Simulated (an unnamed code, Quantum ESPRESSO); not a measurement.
# CaICl (P3m1): third-order response

Wanted: vibrational spectra of CaICl (P3m1) from linear and non-linear response.

Main program and level: Quantum ESPRESSO 8.0 development, patched; DFT LDA, scalar-relativistic, plane waves, PseudoDojo norm-conserving pseudopotentials.

The structure was built from a prototype and need not be the compound's stable phase.

**1. Set-up**

The structure is trigonal, space group P3m1 (No. 156). The conventional cell has a = 4.250 Å, b = 4.250 Å, c = 6.799 Å, α = 90.00°, β = 90.00°, γ = 120.00°. Nearest to Ca lie 3 Cl at 2.98 Å and 3 I at 2.98 Å. Nearest to Cl lie 3 Ca at 2.98 Å. Nearest to I lie 3 Ca at 2.98 Å. Farther neighbours and most contacts between anions are not listed.

Coordinates:

```cif
data_structure
_symmetry_space_group_name_H-M 'P 1'
_symmetry_Int_Tables_number 1
_cell_length_a 4.2497
_cell_length_b 4.2497
_cell_length_c 6.7995
_cell_angle_alpha 90.000
_cell_angle_beta 90.000
_cell_angle_gamma 120.000
_cell_volume 106.34
loop_
_atom_site_label
_atom_site_type_symbol
_atom_site_fract_x
_atom_site_fract_y
_atom_site_fract_z
_atom_site_occupancy
Ca1 Ca 0.00000 0.00000 0.00000 1
Cl2 Cl 0.33333 0.66667 0.25000 1
I3 I 0.66667 0.33333 0.75000 1
```

**2. A first look**

Before anything dear is run, a loose run with smearing shows whether this is a metal and how far the cell is from rest.

probe.in reads:

```
 &control
    calculation='scf',
    prefix='x',
    outdir='./tmp',
    pseudo_dir='./pseudo',
    tprnfor=.true.,
    tstress=.true.,
    verbosity='high',
 /
 &system
    ibrav=4,
    celldm(1)=8.0307128,
    celldm(3)=1.6,
    nat=3,
    ntyp=3,
    ecutwfc=72.0,
    occupations='smearing',
    smearing='gaussian',
    degauss=0.01,
 /
 &electrons
    conv_thr=1.0d-07,
    mixing_beta=0.7,
    electron_maxstep=100,
 /
ATOMIC_SPECIES
 Ca     40.0780  Ca.upf
 Cl     35.4500  Cl.upf
 I     126.9045  I.upf
ATOMIC_POSITIONS crystal
 Ca     0.000000000   0.000000000   0.000000000
 Cl     0.333333330   0.666666670   0.250000000
 I      0.666666670   0.333333330   0.750000000
K_POINTS automatic
 6 6 4 0 0 0
```

Launch:

```sh
$ OMP_NUM_THREADS=1 mpirun -n 4 pw.x -nk 4 -in probe.in > probe.out
```

Log:

```text
[banners, grids, parts of the stress and lines that vanish by symmetry left out]
Program PWSCF v.8.0dev
     bravais-lattice index     =            4
     lattice parameter (alat)  =       8.0307  a.u.
[...]
kinetic-energy cutoff     =      72.0000  Ry
     charge density cutoff     =     288.0000  Ry
     scf convergence threshold =      1.0E-07
[...]
Exchange-correlation= SLA-PW-NOGX-NOGC
                           (   1   4   0   0   0   0   0)
[...]
6 Sym. Ops. (no inversion) found
[...]
(     0          1          0      )
                  (     0          0          1      )
[...]
(  0.0000000  1.0000000  0.0000000 )
                  (  0.0000000  0.0000000  1.0000000 )
[...]
(    -1         -1          0      )
                  (     0          0          1      )
[...]
(  0.0000000  0.0000000  1.0000000 )
[...]
number of k points=    24  Gaussian smearing, width (Ry)=  0.0100
[...]
c_bands: 19 eigenvalues not converged on the other pools
[...]
c_bands: 2 eigenvalues not converged on the other pools
[...]
End of self-consistent calculation
[...]
the Fermi energy is     3.5386 ev
!    total energy              =    -136.59441405 Ry
[...]
convergence has been achieved in   7 iterations
[...]
atom    1 type  1   force =     0.00000000    0.00000000    0.05968915
     atom    2 type  2   force =     0.00000000    0.00000000   -0.04569413
     atom    3 type  3   force =     0.00000000    0.00000000   -0.01399502
[...]
Total force =     0.076463     Total SCF correction =     0.000722
[...]
total   stress  (Ry/bohr**3)                   (kbar)     P=      -22.27
[...]
XML data file, charge density, pseudopotentials, collected wavefunctions

   JOB DONE.
```

It took 12 s on 4 MPI ranks of Arm Neoverse V2, shared host.

Numbers from this step:

| Item | Value |
| --- | --- |
| volume per atom | 35.45 Å³ |
| pressure | -2.226 GPa |
| gap on the k-mesh | 3.977 eV |

A gap of 4.0 eV opens on this mesh, so the crystal is taken as an insulator; the start stands at -2.2 GPa.

**3. Relaxation**

The relaxation runs at a cutoff a fifth above that of the response, since stress converges more slowly with the basis than frequencies do. Forces and stress are brought to rest with tight thresholds.

relax.in reads:

```
 &control
    calculation='vc-relax',
    prefix='x',
    outdir='./tmp',
    pseudo_dir='./pseudo',
    tprnfor=.true.,
    tstress=.true.,
    forc_conv_thr=2.0d-05,
    etot_conv_thr=1.0d-07,
    nstep=40,
 /
 &system
    ibrav=4,
    celldm(1)=8.0307128,
    celldm(3)=1.6,
    nat=3,
    ntyp=3,
    ecutwfc=86,
    occupations='fixed',
    nbnd=14,
 /
 &electrons
    conv_thr=1.0d-11,
    mixing_beta=0.7,
    electron_maxstep=100,
 /
 &ions
 /
 &cell
    press_conv_thr=0.2,
 /
ATOMIC_SPECIES
 Ca     40.0780  Ca.upf
 Cl     35.4500  Cl.upf
 I     126.9045  I.upf
ATOMIC_POSITIONS crystal
 Ca     0.000000000   0.000000000   0.000000000
 Cl     0.333333330   0.666666670   0.250000000
 I      0.666666670   0.333333330   0.750000000
K_POINTS automatic
 6 6 4 0 0 0
```

Launch:

```sh
$ OMP_NUM_THREADS=1 mpirun -n 4 pw.x -nk 4 -in relax.in > relax.out
```

Log:

```text
[banners, grids, parts of the stress and lines that vanish by symmetry left out]
[banner, memory and clock lines left out]
Program PWSCF v.8.0dev

[...]
kinetic-energy cutoff     =      86.0000  Ry
     charge density cutoff     =     344.0000  Ry
     scf convergence threshold =      1.0E-11
[...]
energy convergence thresh.=      1.0E-07
     force convergence thresh. =      2.0E-05
     press convergence thresh. =      2.0E-01
     Exchange-correlation= SLA-PW-NOGX-NOGC
                           (   1   4   0   0   0   0   0)
[...]
6 Sym. Ops. (no inversion) found
[...]
number of k points=    24
[...]
c_bands:  1 eigenvalues not converged
     c_bands: 5 eigenvalues not converged on the other pools
[...]
c_bands: 1 eigenvalues not converged on the other pools
[...]
c_bands:  1 eigenvalues not converged
[...]
End of self-consistent calculation
[...]
highest occupied, lowest unoccupied level (ev):     1.7192    5.6955
!    total energy              =    -136.59444751 Ry
[...]
convergence has been achieved in  10 iterations
[...]
atom    1 type  1   force =     0.00000000    0.00000000    0.05966492
     atom    2 type  2   force =     0.00000000   -0.00000000   -0.04566115
     atom    3 type  3   force =     0.00000000    0.00000000   -0.01400378
     Total force =     0.076426     Total SCF correction =     0.000004
[...]
total   stress  (Ry/bohr**3)                   (kbar)     P=      -22.26
[...]
number of bfgs steps    =   0
[...]
CELL_PARAMETERS (alat=  8.03071280)
[...]
ATOMIC_POSITIONS (crystal)
Ca              -0.0000000000       -0.0000000000        0.0046434953
Cl               0.3333333300        0.6666666700        0.2464463657
I                0.6666666700        0.3333333300        0.7489101391
[...]
New effective cutoffs (rho, wfc):  346.92   86.87
[...]
c_bands: 1 eigenvalues not converged on the other pools
[...]
End of self-consistent calculation
[...]
highest occupied, lowest unoccupied level (ev):     1.9127    5.8291
!    total energy              =    -136.60119216 Ry
[...]
convergence has been achieved in  10 iterations
[...]
atom    1 type  1   force =     0.00000000   -0.00000000    0.05204728
     atom    2 type  2   force =    -0.00000000    0.00000000   -0.04069198
     atom    3 type  3   force =    -0.00000000   -0.00000000   -0.01135530
     Total force =     0.067035     Total SCF correction =     0.000002
[...]
total   stress  (Ry/bohr**3)                   (kbar)     P=      -21.12
[...]
number of bfgs steps    =   1
[...]
WARNING: bfgs curvature condition failed, Theta= 0.906
[...]
CELL_PARAMETERS (alat=  8.03071280)
[...]
ATOMIC_POSITIONS (crystal)
Ca               0.0000000000        0.0000000000        0.0116087381
[...]
New effective cutoffs (rho, wfc):  351.92   88.26
[...]
c_bands: 2 eigenvalues not converged on the other pools
[...]
End of self-consistent calculation
[...]
highest occupied, lowest unoccupied level (ev):     2.2309    6.0411
!    total energy              =    -136.60981648 Ry
[...]
convergence has been achieved in  10 iterations
[...]
atom    1 type  1   force =     0.00000000   -0.00000000    0.03997215
[...]
number of bfgs steps    =  21
[...]
highest occupied, lowest unoccupied level (ev):     3.6590    7.1686
!    total energy              =    -136.62298965 Ry
[...]
convergence has been achieved in   8 iterations
[...]
Total force =     0.000393     Total SCF correction =     0.000004
[...]
total   stress  (Ry/bohr**3)                   (kbar)     P=       -0.36
[...]
number of bfgs steps    =  22
[...]
highest occupied, lowest unoccupied level (ev):     3.6637    7.1738
!    total energy              =    -136.62299047 Ry
[...]
convergence has been achieved in   8 iterations
[...]
atom    2 type  2   force =     0.00000000   -0.00000000   -0.00013642
     atom    3 type  3   force =     0.00000000    0.00000000   -0.00001097
     Total force =     0.000201     Total SCF correction =     0.000002
[...]
total   stress  (Ry/bohr**3)                   (kbar)     P=       -0.12
[...]
number of bfgs steps    =  23
[...]
New effective cutoffs (rho, wfc):  422.39  106.33
[...]
highest occupied, lowest unoccupied level (ev):     3.6668    7.1758
!    total energy              =    -136.62299070 Ry
[...]
convergence has been achieved in   6 iterations
[...]
atom    1 type  1   force =     0.00000000   -0.00000000    0.00004262
     atom    2 type  2   force =    -0.00000000    0.00000000   -0.00001039
     atom    3 type  3   force =     0.00000000   -0.00000000   -0.00003223
     Total force =     0.000054     Total SCF correction =     0.000002
[...]
total   stress  (Ry/bohr**3)                   (kbar)     P=       -0.01
[...]
number of bfgs steps    =  24
[...]
CELL_PARAMETERS (alat=  8.03071280)
[...]
ATOMIC_POSITIONS (crystal)
[...]
New effective cutoffs (rho, wfc):  422.30  106.31
[...]
End of self-consistent calculation
[...]
highest occupied, lowest unoccupied level (ev):     3.6675    7.1758
!    total energy              =    -136.62299072 Ry
[...]
convergence has been achieved in   6 iterations
[...]
atom    1 type  1   force =    -0.00000000    0.00000000    0.00000468
[...]
Total force =     0.000012     Total SCF correction =     0.000001
[...]
total   stress  (Ry/bohr**3)                   (kbar)     P=        0.00
[...]
bfgs converged in  26 scf cycles and  25 bfgs steps
[...]
End of BFGS Geometry Optimization
     Final enthalpy           =    -136.6229907225 Ry
     File ./tmp/x.bfgs deleted, as requested
[...]
CELL_PARAMETERS (alat=  8.03071280)
[...]
ATOMIC_POSITIONS (crystal)
[...]
Cl               0.3333333300        0.6666666700        0.2350883843
I                0.6666666700        0.3333333300        0.7295450794
[...]
Final scf calculation at the relaxed structure.
[...]
kinetic-energy cutoff     =      86.0000  Ry
     charge density cutoff     =     344.0000  Ry
     scf convergence threshold =      2.1E-13
[...]
press convergence thresh. =      2.0E-01
     Exchange-correlation= SLA-PW-NOGX-NOGC
                           (   1   4   0   0   0   0   0)
[...]
6 Sym. Ops. (no inversion) found
[...]
number of k points=    24
[...]
c_bands: 1 eigenvalues not converged on the other pools
[...]
c_bands: 5 eigenvalues not converged on the other pools
[...]
End of self-consistent calculation
[...]
highest occupied, lowest unoccupied level (ev):     3.6675    7.1758
!    total energy              =    -136.62297401 Ry
[...]
convergence has been achieved in  12 iterations
[...]
atom    2 type  2   force =     0.00000000   -0.00000000    0.00000445
     atom    3 type  3   force =    -0.00000000    0.00000000   -0.00000992
     Total force =     0.000012     Total SCF correction =     0.000001
[...]
total   stress  (Ry/bohr**3)                   (kbar)     P=       -0.02
[...]
XML data file, charge density, pseudopotentials, collected wavefunctions
```

Elapsed: 4.8 min, on 4 MPI ranks; 19 min of CPU time.

Relaxation path (22 of 27):

```
step  energy less that of the first step (eV)  largest force (eV/Å)  pressure (GPa)  volume (Å³)
   1                                   0.0000                1.5340           -2.23       106.34
   2                                  -0.0918                1.3382           -2.11       105.14
   3                                  -0.2091                1.0277           -1.81       103.20
   5                                  -0.3688                0.0927            0.09        96.78
   6                                  -0.3700                0.0344           -0.06        97.10
   7                                  -0.3708                0.0344           -0.11        97.14
   8                                  -0.3715                0.0411           -0.12        97.11
  10                                  -0.3738                0.0584           -0.14        96.91
  11                                  -0.3757                0.0704           -0.14        96.68
  12                                  -0.3782                0.0850           -0.14        96.32
  13                                  -0.3813                0.1020           -0.13        95.74
  15                                  -0.3848                0.1155           -0.07        94.21
  16                                  -0.3853                0.0991           -0.06        93.94
  17                                  -0.3863                0.0602           -0.07        93.59
  18                                  -0.3870                0.0574           -0.11        93.37
  20                                  -0.3878                0.0560           -0.14        93.21
  21                                  -0.3882                0.0292           -0.13        92.96
  22                                  -0.3883                0.0172           -0.09        92.77
  23                                  -0.3883                0.0082           -0.04        92.62
  25                                  -0.3883                0.0011            0.00        92.56
  26                                  -0.3883                0.0002            0.00        92.56
  27                                  -0.3881                0.0003            0.00        92.56
```

```csv
"conventional cell, symmetrised",before,after,change
a (Å),4.250,4.185,-1.5 %
b (Å),4.250,4.185,-1.5 %
c (Å),6.799,6.103,-10.2 %
volume (Å³/atom),35.45,30.85,-13.0 %
```

The atoms that moved most (Å, as changes of fractional coordinates times the final cell):

| atom | dx | dy | dz | length |
| --- | --- | --- | --- | --- |
| Ca1 | 0.000 | 0.000 | 0.216 | 0.216 |
| I3 | 0.000 | 0.000 | -0.125 | 0.125 |
| Cl2 | 0.000 | 0.000 | -0.091 | 0.091 |

Final coordinates:

```xyz
3
Lattice="4.1848 0.0000 0.0000 -2.0924 3.6241 0.0000 0.0000 0.0000 6.1031" Properties=species:S:1:pos:R:3 pbc="T T T"
Ca    0.0000    0.0000    0.2158
Cl    0.0000    2.4161    1.4348
I     2.0924    1.2080    4.4525
```

The last row of the table of steps is pw.x's closing run on a basis chosen anew for the final cell, so its energy can jump.

This step gave:

```yaml
volume_per_atom: 30.85 Å³
pressure: -0.002333 GPa
gap_on_the_k_mesh: 3.508 eV
```

The volume changes by -13.0 % from the cell with which this run began.

**4. Ground state**

The response is built on this ground state, so it is converged far tighter than an energy would need. With a gap, occupations are fixed, which also allows the response to an electric field.

scf.in reads:

```
 &control
    calculation='scf',
    prefix='x',
    outdir='./tmp',
    pseudo_dir='./pseudo',
    tprnfor=.true.,
    tstress=.true.,
 /
 &system
    ibrav=4,
    celldm(1)=7.90813242,
    celldm(3)=1.45840604,
    nat=3,
    ntyp=3,
    ecutwfc=72.0,
    occupations='fixed',
    nbnd=14,
 /
 &electrons
    conv_thr=1.0d-12,
    mixing_beta=0.7,
    electron_maxstep=100,
 /
ATOMIC_SPECIES
 Ca     40.0780  Ca.upf
 Cl     35.4500  Cl.upf
 I     126.9045  I.upf
ATOMIC_POSITIONS crystal
 Ca     0.000000000   0.000000000   0.035366536
 Cl     0.333333333   0.666666667   0.235088384
 I      0.666666667   0.333333333   0.729545079
K_POINTS automatic
 6 6 4 0 0 0
```

Launch:

```sh
$ OMP_NUM_THREADS=1 mpirun -n 4 pw.x -nk 4 -in scf.in > scf.out
```

Log:

```text
[banners, grids, parts of the stress and lines that vanish by symmetry left out]
[banner, memory and clock lines left out]
Program PWSCF v.8.0dev

[...]
kinetic-energy cutoff     =      72.0000  Ry
     charge density cutoff     =     288.0000  Ry
     scf convergence threshold =      1.0E-12
[...]
Exchange-correlation= SLA-PW-NOGX-NOGC
                           (   1   4   0   0   0   0   0)
[...]
6 Sym. Ops. (no inversion) found
[...]
number of k points=    24
[...]
c_bands: 1 eigenvalues not converged on the other pools
[...]
c_bands: 1 eigenvalues not converged on the other pools
[...]
c_bands: 2 eigenvalues not converged on the other pools
[...]
End of self-consistent calculation
[...]
highest occupied, lowest unoccupied level (ev):     3.6676    7.1760
!    total energy              =    -136.62294020 Ry
[...]
convergence has been achieved in  11 iterations
[...]
atom    1 type  1   force =     0.00000000    0.00000000    0.00000737
     atom    2 type  2   force =     0.00000000    0.00000000    0.00000447
     atom    3 type  3   force =     0.00000000    0.00000000   -0.00001184
     Total force =     0.000015     Total SCF correction =     0.000001
[...]
total   stress  (Ry/bohr**3)                   (kbar)     P=        0.00
[...]
XML data file, charge density, pseudopotentials, collected wavefunctions
```

Wall time 12 s (4 MPI ranks); 49 s of CPU time.

Read from the output:

| Property | Result |
| --- | --- |
| pressure | 6.67e-4 GPa |

The cell stands at 6.7e-4 GPa, close enough for phonons.

[end of part 1 of 3]

[Host names and launcher messages were left out of these logs when they were recorded.]

[Logs are printed without paths, hosts, clocks, repeated set-up lines and the standing remarks that a program may print on its own settings, such as how far it seeks lower states.]

[Hosts, paths, dates, database ids (printed as entryN), source tags and the programs' standing remarks are cut or masked in the printed files.]
